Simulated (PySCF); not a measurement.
C3H5NO, SMILES N#CCCO.

The structure is a stationary point at PBE0-D3(BJ)/def2-SVP. The values are those of a single conformer.

Method: PySCF 2.14.0 with PBE0-D3(BJ)/def2-SVP.

Frequencies are harmonic and unscaled.

Estimate the vibrational spectrum. (An estimate is asked for; the answer gives what the named calculation found.)


| mode | ν (cm⁻¹) | IR (km/mol) | Raman (Å⁴/amu) | depolarisation | moving atoms (share of kinetic energy) |
|---|---|---|---|---|---|
| 1 | 112 | 8.9 | 0.7 | 0.74 | C 33 %, H 26 %, O 24 %, N 17 % |
| 2 | 165 | 6.4 | 1.7 | 0.74 | N 38 %, C 37 %, O 14 %, H 11 % |
| 3 | 317 | 122.5 | 3.2 | 0.75 | H 91 % |
| 4 | 400 | 0.7 | 3.4 | 0.75 | C 59 %, H 23 %, N 17 % |
| 5 | 404 | 21.2 | 1.6 | 0.51 | O 42 %, C 35 %, H 13 %, N 10 % |
| 6 | 537 | 0.3 | 3.4 | 0.16 | C 73 %, N 13 %, O 10 % |
| 7 | 783 | 3.3 | 0.3 | 0.70 | H 85 %, C 15 % |
| 8 | 983 | 1.2 | 1.7 | 0.09 | C 56 %, H 23 %, N 20 % |
| 9 | 1033 | 16.9 | 2.7 | 0.56 | H 53 %, C 45 % |
| 10 | 1060 | 22.7 | 5.7 | 0.24 | C 63 %, H 36 % |
| 11 | 1145 | 126.8 | 1.3 | 0.75 | H 36 %, O 33 %, C 31 % |
| 12 | 1171 | 3.6 | 3.1 | 0.52 | H 65 %, C 25 %, O 10 % |
| 13 | 1282 | 6.7 | 4.4 | 0.56 | H 69 %, C 30 % |
| 14 | 1305 | 8.6 | 8.0 | 0.74 | H 83 %, C 17 % |
| 15 | 1394 | 19.1 | 6.0 | 0.74 | H 82 %, C 10 %, O 8 % |
| 16 | 1418 | 35.2 | 7.7 | 0.51 | H 73 %, C 27 % |
| 17 | 1440 | 8.1 | 14.8 | 0.67 | H 91 %, C 9 % |
| 18 | 1495 | 2.4 | 8.3 | 0.74 | H 91 %, C 9 % |
| 19 | 2412 | 15.6 | 70.8 | 0.27 | C 62 %, N 38 % |
| 20 | 3037 | 36.1 | 114.9 | 0.15 | H 94 % |
| 21 | 3071 | 4.5 | 113.5 | 0.08 | H 94 % |
| 22 | 3125 | 4.8 | 114.7 | 0.72 | H 91 %, C 9 % |
| 23 | 3142 | 9.8 | 19.5 | 0.16 | H 90 %, C 10 % |
| 24 | 3884 | 45.5 | 74.4 | 0.26 | H 94 % |
